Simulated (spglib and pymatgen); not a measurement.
Space group Pnma (No. 62); a = 6.5122 Å, b = 3.9239 Å, c = 7.2455 Å, α = β = γ = 90.00°

```json
[
 {"atom": "Zr", "site": "4c", "symmetry": ".m.", "x": "0.0078", "y": "0.2500", "z": "0.8047"},
 {"atom": "Si", "site": "4c", "symmetry": ".m.", "x": "0.2811", "y": "0.2500", "z": "0.0987"},
 {"atom": "Cu", "site": "4c", "symmetry": ".m.", "x": "0.1732", "y": "0.2500", "z": "0.4225"}
]
```

In the conventional cell, repeated periodically, the Si atom at (0.2811, 0.2500, 0.0987) of the first cell is removed; no atom relaxes.

Q: What space group results, and how do the sites split?

A: Monoclinic, point group m (order 2, from 8), Pearson symbol mP11. Geometry alone; nothing is said of energy. Sites in one of the equivalent settings:

Space group Pm (No. 6); a = 6.5122 Å, b = 3.9239 Å, c = 7.2455 Å, α = 90.00°, β = 90.00°, γ = 90.00°

```tsv
atom	site	symmetry	x	y	z
Zr	1a	m	0.5078	0.0000	0.6953
Zr	1b	m	0.4922	0.5000	0.3047
Zr	1b	m	0.9922	0.5000	0.1953
Zr	1a	m	0.0078	0.0000	0.8047
Si	1b	m	0.7189	0.5000	0.9013
Si	1b	m	0.2189	0.5000	0.5987
Si	1a	m	0.7811	0.0000	0.4013
Cu	1b	m	0.8268	0.5000	0.5775
Cu	1a	m	0.1732	0.0000	0.4225
Cu	1a	m	0.6732	0.0000	0.0775
Cu	1b	m	0.3268	0.5000	0.9225
```

Structure: Materials Project mp-22522, relaxed with DFT. Analysis: spglib and pymatgen, 0.01 Å.
